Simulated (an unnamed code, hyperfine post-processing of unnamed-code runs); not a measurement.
# 7Li NMR of paramagnetic LiFeP3O9, part 2 of 2

Wanted: contact shifts and dipolar anisotropies of 7Li, 31P and 17O in paramagnetic LiFeP3O9 at 330 K.

DFT, PBEsol+U, plane-wave PAW, default files, collinear spin, scalar-relativistic.

So far. Step 2 (The ferromagnetic state): Spin density in the ac plane at fractional y = 0.926, with atoms of P and O within 0.2 Å of it.

**3. Spin flips**

Above the ordering point the moments are not free: their couplings set the Weiss constant, which scales every shift. Reversing one ion measures these couplings, and shows at once how much of each shift that ion sends.

input.yaml

```yaml
crystal:
  lattice:
    - [12.82613168, 0.0, 0.0]
    - [-1.96454571, 6.122863, 0.0]
    - [-1.89802214, -2.61396755, 5.57635357]
  atoms:
    - { symbol: Fe, position: [0.4883690504, 0.976535978, 0.9799802895], spin: -3.4 }
    - { symbol: Fe, position: [0.9883690504, 0.976535978, 0.9799802895], spin: 3.4 }
    - { symbol: P, position: [0.4584438226, 0.4896679402, 0.0525820928] }
    - { symbol: P, position: [0.9584438226, 0.4896679402, 0.0525820928] }
    - { symbol: P, position: [0.0252353283, 0.9122495158, 0.4888953703] }
    - { symbol: P, position: [0.5252353283, 0.9122495158, 0.4888953703] }
    - { symbol: P, position: [0.2438944332, 0.0542569889, 0.9132555628] }
    - { symbol: P, position: [0.7438944332, 0.0542569889, 0.9132555628] }
    - { symbol: O, position: [0.448057556, 0.6373364877, 0.2912038422] }
    - { symbol: O, position: [0.948057556, 0.6373364877, 0.2912038422] }
    - { symbol: O, position: [0.4577009481, 0.9568086584, 0.6368883523] }
    - { symbol: O, position: [0.9577009481, 0.9568086584, 0.6368883523] }
    - { symbol: O, position: [0.0373001076, 0.3668053795, 0.1186144595] }
    - { symbol: O, position: [0.5373001076, 0.3668053795, 0.1186144595] }
    - { symbol: O, position: [0.1458075569, 0.8949758024, 0.6403287054] }
    - { symbol: O, position: [0.6458075569, 0.8949758024, 0.6403287054] }
    - { symbol: O, position: [0.1830103384, 0.1225873456, 0.0720513705] }
    - { symbol: O, position: [0.6830103384, 0.1225873456, 0.0720513705] }
    - { symbol: O, position: [0.3203311099, 0.9259157986, 0.9672664947] }
    - { symbol: O, position: [0.8203311099, 0.9259157986, 0.9672664947] }
    - { symbol: O, position: [0.4859316403, 0.6436791773, 0.9245295999] }
    - { symbol: O, position: [0.9859316403, 0.6436791773, 0.9245295999] }
    - { symbol: O, position: [0.0604280892, 0.0745649281, 0.3704279653] }
    - { symbol: O, position: [0.5604280892, 0.0745649281, 0.3704279653] }
    - { symbol: O, position: [0.3203067889, 0.294130959, 0.89328389] }
    - { symbol: O, position: [0.8203067889, 0.294130959, 0.89328389] }
    - { symbol: Li, position: [0.1681772302, 0.3364770403, 0.3366800048] }
    - { symbol: Li, position: [0.6681772302, 0.3364770403, 0.3366800048] }
magnetization:
  spin_polarized: true
kpoints:
  mp_grid: { grid: [3, 5, 5] }
scf:
  lower_state_search: "off"
  occupations: { method: fermi_dirac, width: 0.02 }
hamiltonian:
  xc: pbesol
  hubbard: [{ species: Fe, l: d, u_eff: 4 }]
output:
  efg:
    contact_densities: true
    quadrupole_moments_barn: { O: -0.02558, Li: -0.0401 }
  forces: false
```

Run with:

```bash
$ dft run input.yaml --threads 4 --pin off --max-ram 16384MiB --backend cpu --events-out ev --progress --plain --runs-dir out
```

Output:

```text
[a pick of lines, long numbers rounded; other set-up, energy and force rows are left out]
[...]
atom   1  Fe V_zz =   +17.647041   η = 0.7865   by run symmetry: allowed
[...]
atom   2  Fe V_zz =   +17.647041   η = 0.7865   by run symmetry: allowed
[...]
atom   3  P  V_zz =    -7.040206   η = 0.4411   by run symmetry: allowed
[...]
atom   4  P  V_zz =    -7.040206   η = 0.4411   by run symmetry: allowed
[...]
atom   5  P  V_zz =    -7.354490   η = 0.4314   by run symmetry: allowed
[...]
atom   6  P  V_zz =    -7.354490   η = 0.4314   by run symmetry: allowed
[...]
atom   7  P  V_zz =    -7.021400   η = 0.4510   by run symmetry: allowed
[...]
atom   8  P  V_zz =    -7.021400   η = 0.4510   by run symmetry: allowed
[...]
atom   9  O  V_zz =   +13.071947   η = 0.4607   by run symmetry: allowed   C_q = -8.0853 MHz
[...]
atom  12  O  V_zz =    +8.783240   η = 0.2326   by run symmetry: allowed   C_q = -5.4326 MHz
[...]
atom  13  O  V_zz =    +8.998620   η = 0.3902   by run symmetry: allowed   C_q = -5.5658 MHz
[...]
atom  14  O  V_zz =    +8.998620   η = 0.3902   by run symmetry: allowed   C_q = -5.5658 MHz
[...]
atom  15  O  V_zz =   +13.029114   η = 0.4780   by run symmetry: allowed   C_q = -8.0588 MHz
[...]
atom  16  O  V_zz =   +13.029114   η = 0.4780   by run symmetry: allowed   C_q = -8.0588 MHz
[...]
atom  23  O  V_zz =    +8.916820   η = 0.3804   by run symmetry: allowed   C_q = -5.5152 MHz
[...]
atom  24  O  V_zz =    +8.916820   η = 0.3804   by run symmetry: allowed   C_q = -5.5152 MHz
[...]
atom  25  O  V_zz =   +12.956670   η = 0.4913   by run symmetry: allowed   C_q = -8.0140 MHz
[...]
atom  26  O  V_zz =   +12.956670   η = 0.4913   by run symmetry: allowed   C_q = -8.0140 MHz
[...]
atom  27  Li V_zz =    +0.204739   η = 0.0955   by run symmetry: allowed   C_q = -0.1985 MHz
[...]
atom  28  Li V_zz =    +0.204739   η = 0.0955   by run symmetry: allowed   C_q = -0.1985 MHz
[...]
Occupation matrices written to <dir>
```

The job ended after 2.5 min (4 threads of Intel Xeon 6975P-C (Granite Rapids), shared host; peak memory 3.5 GiB; 9.7 min of CPU time).

The parallel state has -23848.8552 eV at zero smearing. Each flip reverses one ion with all its periodic images. It gives an energy and, by half the change of the contact field, the share of that set of ions in each shift at 330 K (ppm; atoms of one site can get unlike shares):

```
atom reversed  energy (eV)  change (meV)         Li         P(1)       P(2)         P(3)       O(1)        O(2)        O(3)
          Fe1  -23848.8561          -0.9  -60 / 8.0  -0.7 / 6230  96 / 5250  1300 / 5340  8.5 / 771  13 / 14800  31 / 12200
```

In mean-field theory Θ = ΔE (S + 1) / (6 S k_B): Θ = -3 K. Couplings between an ion and its own images are missing, and in this cell images lie no farther than 1.2 times the shortest distance between magnetic ions, so couplings that may matter are lost and this Θ is not relied on. Θ = 0 is used for the shifts.

**4. The ladder of functionals**

Spin transfer to the ligands hangs on how far the functional delocalises the open shell, so other levels show how much the fields depend on it.

Contact fields (T) with all moments parallel; times on 4 threads of Intel Xeon 6975P-C (Granite Rapids), shared host. Each level takes the cutoff that its files ask for.

```
              level  moment (μB)     time       Li  P(1)  P(2)  P(3)   O(1)  O(2)
  PBEsol +U Fe 4 eV         8.00  8.1 min  -0.0127  1.53  1.31  1.63  0.191  3.63
PBEsol +U Fe 5.3 eV         8.00  4.6 min  -0.0120  1.44  1.24  1.53  0.177  3.34
             r2SCAN         8.00  6.7 min  -0.0195  1.63  1.31  1.77  0.208  4.65
```

**5. From fields to shifts**

The shift is δ = B · g μB (S + 1) / (3 k_B (T − Θ)) with g = 2; at 330 K and Θ = 0 K one tesla gives 4071 ppm. The anisotropy is a sum over point dipoles on the Fe ions, scaled alike; on atoms bound to Fe, spin in their own p shell adds an anisotropy that this leaves out.

```
site  nucleus  δ_iso (ppm)  reduced anisotropy (ppm)  asymmetry
  Li      7Li          -52                      1930       0.00
P(1)      31P         6230                      1370       0.09
P(2)      31P         5340                      1340       0.10
P(3)      31P         6640                      1340       0.11
O(1)      17O          779                      -533       0.99
O(2)      17O        14800                      3470       0.01
O(3)      17O        12200                      2870       0.03
O(4)      17O          807                      -532       0.93
O(5)      17O        12400                      2900       0.03
O(6)      17O        14700                      3650       0.01
O(7)      17O        14300                      3630       0.01
O(8)      17O        11700                      2830       0.03
O(9)      17O         1030                      -535       0.94
```

The reduced anisotropy is δ_zz − δ_iso, with zz the principal value farthest from δ_iso. The Weiss constant adds its own doubt: exchange couplings from semilocal functionals with a U can miss even their sign, and a Θ lower by 100 K would lower every shift by 23 %.

7Li MAS at 4.7 T (77.8 MHz), 40 kHz, 330 K; contact and dipolar shift alone, no orbital or quadrupolar part; lines under 1.5 % of the strongest are left out. Lines of the NMR spectrum (strongest = 100):

```
position (ppm)      label  intensity
       -1594.6      Li -3        4.9
       -1080.3      Li -2         37
        -566.0      Li -1        100
         -51.7  Li centre         51
         462.6      Li +1         22
         976.9      Li +2         44
        1491.2      Li +3         16
        2005.5      Li +4        6.4
```

31P MAS at 4.7 T (81.1 MHz), 40 kHz, 330 K; contact and dipolar shift alone, no orbital or quadrupolar part; lines under 1.5 % of the strongest are left out. Lines of the NMR spectrum (strongest = 100):

```
position (ppm)        label  intensity
        3863.6      P(2) -3        1.9
        4356.9      P(2) -2         14
        4748.8      P(1) -3        2.0
        4850.2      P(2) -1         94
        5155.2      P(3) -3        1.9
        5242.2      P(1) -2         15
        5343.5  P(2) centre        100
        5648.5      P(3) -2         14
        5735.5      P(1) -1         96
        5836.9      P(2) +1         38
        6141.8      P(3) -1         94
        6228.8  P(1) centre         96
        6330.2      P(2) +2         32
        6635.1  P(3) centre        100
        6722.1      P(1) +1         38
        6823.5      P(2) +3        6.5
        7128.5      P(3) +1         38
        7215.5      P(1) +2         33
        7316.9      P(2) +4        1.6
        7621.8      P(3) +2         32
        7708.8      P(1) +3        7.0
        8115.1      P(3) +3        6.5
        8202.1      P(1) +4        1.8
        8608.5      P(3) +4        1.6
```

**6. What came out**

| Property | Result |
| --- | --- |
| spin of Fe | 2.00 |
| Weiss constant, mean field (rough, not used) | -3 K |
| 7Li contact shift at 330 K, Θ = 0 K | -52 ppm |
| 31P contact shift at 330 K, Θ = 0 K | 6230, 5340, 6640 ppm |

**Reading.** At 330 K the Fe moments shift 7Li on Li by -52 ppm, 31P on P(1) by 6230 ppm, 31P on P(2) by 5340 ppm, 31P on P(3) by 6640 ppm, 17O on O(1) by 779 ppm and 17O on O(2) by 14800 ppm, scaled with a pure Curie law. No measured Weiss constant is at hand, and the one from single flips is too rough to scale with, so the shifts are given for a pure Curie law; each 30 K of Θ would move them by about 9 %. Over the levels shown that keep the moment, the field at Li runs from -0.0195 T (r2SCAN) to -0.0120 T (PBEsol +U Fe 5.3 eV). 1 further run of this session (trial settings, or flips that did not finish) is not shown. The shift of Li is negative: the spin density at the nucleus is opposite to the Fe moments, the mark of spin polarisation outweighing delocalisation. All this holds only well above the ordering temperature and the strongest exchange, neither of which is computed. The orbital (chemical) shift and the pseudocontact shift from g anisotropy are not included. The moment is taken as spin only; Fe in this state can carry an orbital part, which raises the real effective moment. For anions bound to the magnetic ion the point-dipole anisotropy lacks the spin in their own p orbitals, and their lines are broad and relax fast. The dipole sum is for a spherical crystallite; bulk susceptibility, which broadens real lines, and quadrupolar couplings are left out.

[Logs are printed without paths, hosts, clocks, repeated set-up lines and the standing remarks that a program may print on its own settings, such as how far it seeks lower states.]

[Hosts, paths, dates, database ids (printed as entryN), source tags and the programs' standing remarks are cut or masked in the printed files.]
